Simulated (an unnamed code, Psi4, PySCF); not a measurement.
Species: cyanogen, C2N2 (charge 0, singlet). SMILES: N#CC#N
Geometry from a B3LYP-D3(BJ)/def2-TZVP (unnamed code) optimisation:
```xyz
4

N      0.0000     0.0000    -1.8403
C      0.0000     0.0000    -0.6880
C      0.0000     0.0000     0.6880
N      0.0000     0.0000     1.8403
```
Charge 0, spin multiplicity 1.

Property: vertical triplet-singlet gap, E(triplet) - E(singlet), in eV. Conventions: dispersion terms only where a functional's name holds one; 6-311+G** with 5d; UHF or UKS for open shells; non-relativistic; each state is the SCF solution reached for its charge and spin; valence correlation only; six Cartesian d functions in 6-31G* and its kin unless marked 5d; no spin-orbit coupling. Ab initio and DFT rows: single points at B3LYP-D3(BJ) geometries (unnamed code). A UHF reference is markedly spin-contaminated in at least one set, which strains HF and MP2. The Hartree-Fock reference of N#CC#N is unstable towards a lower, spin-broken solution. Levels can end on unlike triplets.

```json
[
 {"level": "PBE/6-31G*", "program": "unnamed code", "vertical triplet-singlet gap, E(triplet) - E(singlet) (eV)": "5.02"},
 {"level": "PBE/6-311+G**", "program": "unnamed code", "vertical triplet-singlet gap, E(triplet) - E(singlet) (eV)": "5.00"},
 {"level": "B3LYP/3-21G", "program": "unnamed code", "vertical triplet-singlet gap, E(triplet) - E(singlet) (eV)": "5.37"},
 {"level": "B3LYP/6-311+G**", "program": "unnamed code", "vertical triplet-singlet gap, E(triplet) - E(singlet) (eV)": "5.03"},
 {"level": "wB97X-D/6-31G*", "program": "Psi4", "vertical triplet-singlet gap, E(triplet) - E(singlet) (eV)": "5.22"},
 {"level": "MP2/6-311+G**", "program": "unnamed code", "vertical triplet-singlet gap, E(triplet) - E(singlet) (eV)": "6.81"},
 {"level": "PBE0/def2-TZVPD", "program": "unnamed code", "vertical triplet-singlet gap, E(triplet) - E(singlet) (eV)": "4.96"},
 {"level": "M06-2X/def2-TZVPD", "program": "PySCF", "vertical triplet-singlet gap, E(triplet) - E(singlet) (eV)": "5.49"}
]
```

No value to compare with is used here. The 6 habitual levels span 5.00 (PBE/6-311+G**) to 6.81 eV (MP2/6-311+G**); M06-2X/def2-TZVPD gives 5.49.

The levels are drawn from those run, B3LYP/6-31G* more often than the rest, none by its result; runs whose electronic state is in doubt are left out.
